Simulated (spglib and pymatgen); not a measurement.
```
CELL_PARAMETERS angstrom
      2.93616     1.69519     9.53821
     -2.93616     1.69519     9.53821
      0.00000    -3.39039     9.53821
ATOMIC_POSITIONS crystal
  Ba 0.71093 0.71093 0.71093
  Ba 0.28817 0.28817 0.28817
  Ba 0.86473 0.86473 0.86473
  Ba 0.13467 0.13467 0.13467
  Nb 0.99853 0.99853 0.99853
  Nb 0.57630 0.57630 0.57630
  W  0.42000 0.42000 0.42000
  O  0.21115 0.21115 0.70330
  O  0.21115 0.70330 0.21115
  O  0.70330 0.21115 0.21115
  O  0.79855 0.79855 0.28750
  O  0.79855 0.28750 0.79855
  O  0.28750 0.79855 0.79855
  O  0.38250 0.38250 0.87420
  O  0.38250 0.87420 0.38250
  O  0.87420 0.38250 0.38250
  O  0.61145 0.61145 0.13520
  O  0.61145 0.13520 0.61145
  O  0.13520 0.61145 0.61145
```

Problem. Give the reciprocal lattice vectors (with 2π) and the volume of the Brillouin zone.

Solution. rows in 1/Å:
```
 1.0700   0.6177   0.2196
-1.0700   0.6177   0.2196
 0.0000  -1.2355   0.2196
```

Zone volume 0.8708 Å⁻³.

Problem. How many irreducible k-points remain of a Γ-centred 6×6×6 mesh, with time reversal?

Solution. 32 of 216.

The structure is the DFT-relaxed one (GGA, GGA+U or r2SCAN) of Materials Project entry mp-1228131. Analysis: spglib and pymatgen, 0.01 Å.
